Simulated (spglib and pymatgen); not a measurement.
## Zr2HC: a form to analyse

```
Zr2HC
1.0
    3.34191     0.00000     0.00000
   -1.67096     2.89418     0.00000
    0.00000     0.00000     5.46510
Zr H C
2 1 1
Direct
  0.00000   0.00000   0.76577
  0.33333   0.66667   0.23473
  0.00000   0.00000   0.38768
  0.66667   0.33333   0.99582
```

Q: Compute the reciprocal basis b1, b2, b3 (a_i·b_j = 2π δ_ij).

A: rows in 1/Å:
```
1.8801  1.0855  0.0000
0.0000  2.1710  0.0000
0.0000  0.0000  1.1497
```

Zone volume 4.693 Å⁻³.

Q: Reduce the Γ-centred 18×18×8 Monkhorst–Pack mesh by symmetry and time reversal: how many points are left?

A: 266 of 2592.

Structure: Materials Project mp-1215471, relaxed with DFT. (spglib and pymatgen; tolerance 0.01 Å.)
